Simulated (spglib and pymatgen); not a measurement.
```cif
data_O12Rh4Sm4
_chemical_formula_sum 'Sm4 Rh4 O12'
_space_group_name_H-M_alt 'P 1'
_space_group_IT_number 1
_cell_length_a 5.82438
_cell_length_b 7.70684
_cell_length_c 5.29625
_cell_angle_alpha 90.000
_cell_angle_beta 90.000
_cell_angle_gamma 90.000
loop_
_space_group_symop_operation_xyz
  'x, y, z'
loop_
_atom_site_label
_atom_site_type_symbol
_atom_site_fract_x
_atom_site_fract_y
_atom_site_fract_z
_atom_site_occupancy
Sm1 Sm 0.58069 0.75000 0.47224 1
Sm2 Sm 0.41931 0.25000 0.52776 1
Sm3 Sm 0.91931 0.25000 0.97224 1
Sm4 Sm 0.08069 0.75000 0.02776 1
Rh1 Rh 0.00000 0.50000 0.50000 1
Rh2 Rh 0.50000 0.50000 0.00000 1
Rh3 Rh 0.50000 0.00000 0.00000 1
Rh4 Rh 0.00000 0.00000 0.50000 1
O1 O 0.19349 0.44419 0.81955 1
O2 O 0.80651 0.55581 0.18045 1
O3 O 0.30651 0.55581 0.31955 1
O4 O 0.69349 0.44419 0.68045 1
O5 O 0.69349 0.05581 0.68045 1
O6 O 0.30651 0.94419 0.31955 1
O7 O 0.80651 0.94419 0.18045 1
O8 O 0.19349 0.05581 0.81955 1
O9 O 0.04056 0.25000 0.38122 1
O10 O 0.95944 0.75000 0.61878 1
O11 O 0.45944 0.75000 0.88122 1
O12 O 0.54056 0.25000 0.11878 1
```

Q: Determine the space group and list the independent atoms.

A: Orthorhombic, point group mmm, Pearson symbol oP20; the primitive cell holds 20 atoms. Sites, in one of the equivalent choices of origin:

Space group Pnma (No. 62); a = 5.8244 Å, b = 7.7068 Å, c = 5.2963 Å, α = β = γ = 90.00°

```tsv
atom	site	symmetry	x	y	z
Sm	4c	.m.	0.0807	0.7500	0.0278
Rh	4b	-1	0.0000	0.0000	0.5000
O	8d	1	0.1935	0.0558	0.8195
O	4c	.m.	0.0406	0.2500	0.3812
```

The structure is the DFT-relaxed one (GGA, GGA+U or r2SCAN) of Materials Project entry mp-3317. Analysis: spglib and pymatgen, 0.01 Å.
